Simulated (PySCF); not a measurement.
Gas-phase reaction: 3 (CH3)2SiH2 + C3H6 (cyclic) = 3 (CH3)3SiH

Energies from PySCF (xtb for GFN2), thermal terms from the rigid-rotor harmonic-oscillator model, ideal gas at 1 bar. † marks an energy on the PBE0/def2-TZVP geometry and frequencies; other levels use their own. MP2 freezes the core. All species are closed-shell singlets. B3LYP is the form with VWN-RPA correlation. MP2 isn't extrapolated to the basis-set limit.

| level | ΔH°(298 K), kJ |
|---|---|
| B3LYP/def2-TZVP† | … |
| BLYP/def2-TZVP† | … |
| GFN2-xTB | -29 |
| M06-2X/def2-TZVP† | … |
| MP2/def2-SVP† | -213 |
| PBE0/def2-TZVP | -228 |
| r2SCAN/def2-TZVP† | … |
| ωB97M-V/def2-TZVP† | -240 |
| ωB97X-V/def2-TZVP† | -232 |

Problem. Some entries are withheld; supply them.

Solution. 
- B3LYP/def2-TZVP†, ΔH°(298 K), kJ: -216
- BLYP/def2-TZVP†, ΔH°(298 K), kJ: -208
- M06-2X/def2-TZVP†, ΔH°(298 K), kJ: -230
- r2SCAN/def2-TZVP†, ΔH°(298 K), kJ: -241
